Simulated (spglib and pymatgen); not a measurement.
HoNiSn: one structure

Space group Pnma (No. 62); a = 7.0643 Å, b = 4.4178 Å, c = 7.6426 Å, α = 90.00°, β = 90.00°, γ = 90.00°

```tsv
atom	site	symmetry	x	y	z
Ho	4c	.m.	0.4869	0.2500	0.2007
Ni	4c	.m.	0.2038	0.2500	0.9126
Sn	4c	.m.	0.1876	0.7500	0.0851
```

**Question.** List the spots of the zero-order Laue zone for the beam along [011].

**Answer.** one of each Friedel pair, out to 0.75 1/Å (kinematic intensities, thin crystal, no double diffraction; above 0.5 % of the strongest):

```tsv
hkl	g (1/Å)	d (Å)	I (%)
0 1 -1	0.261	3.825	5.0
1 1 -1	0.297	3.363	3.7
1 -1 1	0.297	3.363	3.7
2 1 -1	0.385	2.595	100
2 -1 1	0.385	2.595	100
0 2 -2	0.523	1.912	0.8
1 2 -2	0.542	1.846	2.3
1 -2 2	0.542	1.846	2.3
400	0.566	1.766	32
2 2 -2	0.595	1.682	37
2 -2 2	0.595	1.682	37
4 1 -1	0.624	1.603	13
4 -1 1	0.624	1.603	13
5 1 -1	0.755	1.325	2.8
5 -1 1	0.755	1.325	2.8
```

Structure: Materials Project mp-31176, relaxed with DFT. By spglib and pymatgen, symprec 0.01 Å.
